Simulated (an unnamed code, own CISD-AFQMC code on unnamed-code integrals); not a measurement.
CH3N, SMILES `[CH]N` (lower singlet) (charge 0, multiplicity 1). This singlet lies 1.55 eV below the relaxed triplet at the level composite: frozen-core CCSD(T) with HF/cc-pVQZ and the correlation energy extrapolated as X^-3 from cc-pVTZ and cc-pVQZ, plus CCSDT(Q) minus CCSD(T) in cc-pVDZ // PBE0-D3(BJ)/def2-TZVP (unnamed code).

Cartesian coordinates (Å):
```xyz
5

C      0.7813    -0.5591     0.0207
N     -0.4121    -0.0388     0.0021
H      1.4915     0.2905    -0.0134
H     -0.6397     0.9534    -0.0362
H     -1.2210    -0.6460     0.0269
```
Charge 0, spin multiplicity 1.

Frozen-core energies in cc-pVDZ from the unnamed code at a geometry from PBE0-D3(BJ)/def2-TZVP; the HF reference has <S^2> = 0.00 and the T1 diagnostic is 0.017.

```tsv
level	energy (Ha)	difference from CCSDTQ (mHa)
HF	-93.98976	327.68
MP2	-94.27934	38.09
CCSD	-94.30671	10.73
CCSD(T)	-94.31613	1.31
CCSDT	-94.31680	0.64
CCSDT(Q)	-94.31750	-0.06
phaseless AFQMC, CISD trial (own CISD-AFQMC code on the unnamed code integrals; ±0.40 mHa)	-94.31706	0.37
CCSDTQ	-94.31744	0.00
```
